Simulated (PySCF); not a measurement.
Gas-phase reaction: H2Se + 2 H2O + 2 NO ⇌ SeO2 + 2 NH2OH

Energies from PySCF (xtb for GFN2), thermal terms from the rigid-rotor harmonic-oscillator model, ideal gas at 1 bar. † marks an energy on the PBE0/def2-TZVP geometry and frequencies; other levels use their own. CCSD(T) freezes the core. Open shells (unrestricted): NO (multiplicity 2); the rest are closed-shell singlets. GFN2 has no spin-polarisation term. Spin-orbit splitting is ignored; it lowers the true energy and changes the entropy of NO. B3LYP is the form with VWN-RPA correlation. Se: all electrons, no relativistic terms. CCSD(T) isn't extrapolated to the basis-set limit. Warning, large T1 diagnostic: SeO2 (CCSD(T)/def2-SVP†).

GFN2-xTB gives ΔH°(298 K) = -361 kJ.

Q: What do B3LYP/def2-TZVP†, CCSD(T)/def2-SVP†, LDA/def2-TZVP† give?

A: B3LYP/def2-TZVP†: 90 kJ; CCSD(T)/def2-SVP†: 182 kJ; LDA/def2-TZVP†: -80 kJ. For scale, ΔH°(298 K) is -361 kJ at this level, 86 kJ at ωB97M-V/def2-TZVP†, and runs from -361 to 356 kJ over the 20 levels computed († marks an energy on the PBE0/def2-TZVP geometry).
